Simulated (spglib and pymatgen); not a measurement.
```cif
data_Os3P3Ti3
_chemical_formula_sum 'Ti3 P3 Os3'
_space_group_name_H-M_alt 'P-62m'
_space_group_IT_number 189
_space_group_name_Hall 'P -6 -2'
_cell_length_a 6.23225
_cell_length_b 6.23225
_cell_length_c 3.70937
_cell_angle_alpha 90.000
_cell_angle_beta 90.000
_cell_angle_gamma 120.000
loop_
_atom_site_label
_atom_site_type_symbol
_atom_site_symmetry_multiplicity
_atom_site_Wyckoff_symbol
_atom_site_fract_x
_atom_site_fract_y
_atom_site_fract_z
_atom_site_occupancy
Ti1 Ti 3 g 0.41699 0.41699 0.50000 1
P1 P 2 c 0.33333 0.66667 0.00000 1
P2 P 1 b 0.00000 0.00000 0.50000 1
Os1 Os 3 f 0.00000 0.25326 0.00000 1
```

Problem. What layers does a cut along (100) meet, and what is the surface unit cell?

Solution. Surface mesh 3.709 Å × 6.232 Å, angle 90.0°, area 23.12 Å². The stacking repeats (up to a lateral shift) every 5.397 Å. Layers (atoms within 0.1 Å grouped), per mesh:

```csv
layer,height (Å),atoms,gap to next (Å)
1,0.00,Os,0.43
2,0.43,P,0.45
3,0.88,Ti,0.90
4,1.78,Ti,0.45
5,2.23,P,0.43
6,2.66,Os,1.37
7,4.03,P Ti Os,1.37
```

Structure: Materials Project mp-1095128, relaxed with DFT. Worked out with spglib and pymatgen to 0.01 Å.
